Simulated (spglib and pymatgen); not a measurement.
**HoSe structure problem**

A powder of HoSe is cubic.

Simulated powder pattern, Cu Kα, λ = 1.54184 Å (kinematic, ideal powder, no thermal factors, no anomalous dispersion; the 18 strongest lines at most, above 1 %, up to 2θ = 90°):

```csv
2θ (°),I/Imax (%)
27.06,22
31.34,100
44.92,75
53.22,11
55.79,26
65.40,12
72.13,4.7
74.32,34
82.85,26
89.14,3.8
```

**Question.** What lattice and cell parameters give these lines?

**Answer.** With 1/d² = (h² + k² + l²)/a², the values of sin²θ stand in the ratios 3 : 4 : 8 : 11 : 12 : 16 : 19 : 20 : 24 : 27. Centring F, a = b = c = 5.708 Å, α = β = γ = 90.00°. Lines: 27.06° (111), 31.34° (200), 44.92° (220), 53.22° (311), 55.79° (222), 65.40° (400), 72.13° (331), 74.32° (420), 82.85° (422), 89.14° (511)+(333). The structure behind the pattern has space group Fm-3m (No. 225); the lines alone need not fix it.

Structure: Materials Project mp-464, relaxed with DFT. Analysis: spglib and pymatgen, 0.01 Å.
